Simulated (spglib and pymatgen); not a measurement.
# YbCuSi in P6₃/mmc

Space group P6₃/mmc (No. 194); a = 4.083 Å, b = 4.083 Å, c = 8.067 Å, α = 90.00°, β = 90.00°, γ = 120.00°

```json
[
 {"atom": "Yb", "site": "2a", "symmetry": "-3m.", "x": "0.0000", "y": "0.0000", "z": "0.0000"},
 {"atom": "Si", "site": "2c", "symmetry": "-6m2", "x": "0.3333", "y": "0.6667", "z": "0.2500"},
 {"atom": "Cu", "site": "2d", "symmetry": "-6m2", "x": "0.6667", "y": "0.3333", "z": "0.2500"}
]
```

Task: What layers does a cut along (100) meet, and what is the surface unit cell?

Result: Surface mesh 4.083 Å × 8.067 Å, angle 90.0°, area 32.94 Å². The stacking repeats (up to a lateral shift) every 3.536 Å. Layers (atoms within 0.1 Å grouped), per mesh:

```tsv
layer	height (Å)	atoms	gap to next (Å)
1	0.00	Yb2	1.18
2	1.18	Si Cu	1.18
3	2.36	Cu Si	1.18
```

The structure is the DFT-relaxed one (GGA, GGA+U or r2SCAN) of Materials Project entry mp-8124. By spglib and pymatgen, symprec 0.01 Å.
